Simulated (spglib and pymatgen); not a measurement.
## Tl3SnSe4 in P2₁/c

Space group P2₁/c (No. 14); a = 8.3689 Å, b = 8.4250 Å, c = 15.2931 Å, α = 90.00°, β = 99.23°, γ = 90.00°

```tsv
atom	site	symmetry	x	y	z
Tl	4e	1	0.5077	0.4745	0.1167
Tl	4e	1	0.7336	0.1081	0.1367
Tl	4e	1	0.0980	0.1735	0.3863
Sn	4e	1	0.2979	0.9021	0.1241
Se	4e	1	0.3352	0.1419	0.0257
Se	4e	1	0.0819	0.9299	0.2275
Se	4e	1	0.1952	0.6592	0.0247
Se	4e	1	0.4367	0.3055	0.2820
```

Problem. How many optical modes are there at Γ, of which symmetry, and which show in IR and Raman spectra?

Solution. Point group 2/m, 32 atoms in the primitive cell, 96 modes. Γ = 24Ag + 24Bg + 24Au + 24Bu. Acoustic: Au + 2Bu. IR active: 23Au + 22Bu. Raman active: 24Ag + 24Bg. Silent: none. (Labels as in phonopy's character tables, standard setting.)

Problem. State what symmetry allows for the dielectric, piezoelectric and elastic tensors.

Solution. Point group: 2/m
Centre of inversion: yes
Chiral (Sohncke) group: no
Spontaneous polarisation: forbidden
Dielectric tensor: 4 independent; non-zero ε11, ε22, ε33, ε13
Piezoelectric tensor: all zero
Elastic tensor: 13 independent; non-zero C11, C12, C13, C15, C22, C23, C25, C33, C35, C44, C46, C55, C66

(Cartesian frame: b along y, a along x; Voigt indices.)

The structure is the DFT-relaxed one (GGA, GGA+U or r2SCAN) of Materials Project entry mp-733717. Worked out with spglib and pymatgen to 0.01 Å.
